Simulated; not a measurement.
C4H8O2, charge +1, doublet, at a GFN2-xTB geometry (a state made from the parent by changing its charge; the spin is typed, not shown lowest); the program with RPA/6-31G*.

Here is a job for the program.
Input for the program:
```yaml
crystal:
  periodic: [false, false, false]
  atoms:
    - {symbol: C, position_ang: [2.00294028, -0.41021361, 0.16021527]}
    - {symbol: C, position_ang: [1.32017364, 0.86190136, -0.23020413]}
    - {symbol: O, position_ang: [-0.05087630, 0.69086457, -0.60976927]}
    - {symbol: C, position_ang: [-0.78972889, -0.14808163, 0.06661509]}
    - {symbol: C, position_ang: [-2.24935043, -0.06307786, -0.26890317]}
    - {symbol: O, position_ang: [-0.37360402, -0.93543874, 0.89428911]}
    - {symbol: H, position_ang: [1.30280795, -0.91414979, 0.90202511]}
    - {symbol: H, position_ang: [2.09229054, -1.13156382, -0.65348369]}
    - {symbol: H, position_ang: [2.95175194, -0.24230305, 0.66487282]}
    - {symbol: H, position_ang: [1.36509661, 1.61938280, 0.56399631]}
    - {symbol: H, position_ang: [1.78547838, 1.30016501, -1.12863804]}
    - {symbol: H, position_ang: [-2.76622045, 0.44666214, 0.54677593]}
    - {symbol: H, position_ang: [-2.66678935, -1.06607459, -0.34734458]}
    - {symbol: H, position_ang: [-2.37278055, 0.50130511, -1.19070072]}
basis:
  gaussian:
    orbitals: 6-31G*
total_charge: 1
magnetization: {spin_polarized: true, initial_magnetization: 1}
correlation: {method: rpa}
```

Question: What does the program print? Leave out banner, timings and long lists.

Answer: 
```
Functional definition: HF
1086 factors; integrals over basis functions are off by at most 9.1e-4 eV
mean field evaluation 1: about -8307.3669 eV, gradient 3.3e1 eV
mean field evaluation 2: about -8307.3719 eV, gradient 3.3e1 eV
mean field evaluation 4: about -8312.9356 eV, gradient 4.9e0 eV
mean field evaluation 8: about -8313.9616 eV, gradient 9.6e-1 eV
mean field evaluation 16: about -8314.0027 eV, gradient 8.7e-6 eV
mean field -8314.00269471 eV, -305.5339635973 hartree, gradient 8.7e-6 eV, S^2 0.767902; 2 other end points of the search recorded, 0 dependent functions left out
6 core orbitals not correlated
reference -8314.00269471 eV, -305.5339635973 hartree; 18, 17 occupied and 82, 83 virtual orbitals, 1086 factors
Total energy: -8339.51049624 eV, -306.4713580136 hartree
```
